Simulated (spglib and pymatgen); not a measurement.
```cif
data_Co12P7Pr2
_chemical_formula_sum 'Pr2 Co12 P7'
_space_group_name_H-M_alt 'P-6'
_space_group_IT_number 174
_space_group_name_Hall 'P -6'
_cell_length_a 8.99795
_cell_length_b 8.99795
_cell_length_c 3.69831
_cell_angle_alpha 90.000
_cell_angle_beta 90.000
_cell_angle_gamma 120.000
loop_
_atom_site_label
_atom_site_type_symbol
_atom_site_symmetry_multiplicity
_atom_site_Wyckoff_symbol
_atom_site_fract_x
_atom_site_fract_y
_atom_site_fract_z
_atom_site_occupancy
Pr1 Pr 1 f 0.66667 0.33333 0.50000 1
Pr2 Pr 1 a 0.00000 0.00000 0.00000 1
Co1 Co 3 k 0.27507 0.03283 0.50000 1
Co2 Co 3 j 0.38027 0.28543 0.00000 1
Co3 Co 3 k 0.06247 0.54683 0.50000 1
Co4 Co 3 j 0.21847 0.45973 0.00000 1
P1 P 3 j 0.43857 0.06353 0.00000 1
P2 P 1 d 0.33333 0.66667 0.50000 1
P3 P 3 k 0.23047 0.26003 0.50000 1
```

Q: Compute the powder pattern for Cu Kα radiation (λ = 1.54184 Å).

A: Simulated powder pattern, Cu Kα, λ = 1.54184 Å (kinematic, ideal powder, no thermal factors, no anomalous dispersion; the 30 strongest lines at most, above 1 %, up to 2θ = 90°):

| 2θ (°) | I/Imax (%) | hkl |
|---|---|---|
| 19.73 | 2.9 | (1 1 -2 0) |
| 26.68 | 9.9 | (1 0 -1 1) |
| 30.35 | 9.5 | (1 2 -3 0)+(2 1 -3 0) |
| 31.31 | 2.9 | (1 1 -2 1) |
| 33.41 | 5.9 | (2 0 -2 1) |
| 34.53 | 11 | (3 0 -3 0) |
| 39.10 | 100 | (1 2 -3 1)+(2 1 -3 1) |
| 40.08 | 6.2 | (2 2 -4 0) |
| 41.80 | 10 | (3 1 -4 0)+(1 3 -4 0) |
| 42.53 | 7.8 | (3 0 -3 1) |
| 46.62 | 11 | (4 0 -4 0) |
| 48.81 | 10.0 | (3 1 -4 1)+(1 3 -4 1) |
| 49.28 | 19 | (0002) |
| 51.09 | 4.2 | (2 3 -5 0)+(3 2 -5 0) |
| 53.92 | 14 | (4 1 -5 0)+(1 4 -5 0) |
| 57.24 | 13 | (2 3 -5 1)+(3 2 -5 1) |
| 58.98 | 2.8 | (1 2 -3 2)+(2 1 -3 2) |
| 61.56 | 4.1 | (3 0 -3 2) |
| 61.87 | 3.0 | (3 3 -6 0) |
| 64.93 | 4.1 | (5 0 -5 1) |
| 65.32 | 2.9 | (2 2 -4 2) |
| 66.55 | 4.7 | (3 1 -4 2)+(1 3 -4 2) |
| 68.59 | 8.5 | (4 2 -6 1)+(2 4 -6 1) |
| 70.17 | 6.0 | (4 0 -4 2) |
| 72.17 | 4.7 | (5 1 -6 1)+(1 5 -6 1) |
| 76.04 | 10.0 | (4 1 -5 2)+(1 4 -5 2) |
| 76.32 | 3.0 | (2 5 -7 0)+(5 2 -7 0) |
| 79.12 | 3.2 | (4 3 -7 1)+(3 4 -7 1) |
| 85.36 | 9.5 | (1 2 -3 3)+(2 1 -3 3) |
| 85.91 | 5.8 | (1 6 -7 1)+(6 1 -7 1) |

The structure is the DFT-relaxed one (GGA, GGA+U or r2SCAN) of Materials Project entry mp-978102. Worked out with spglib and pymatgen to 0.01 Å.
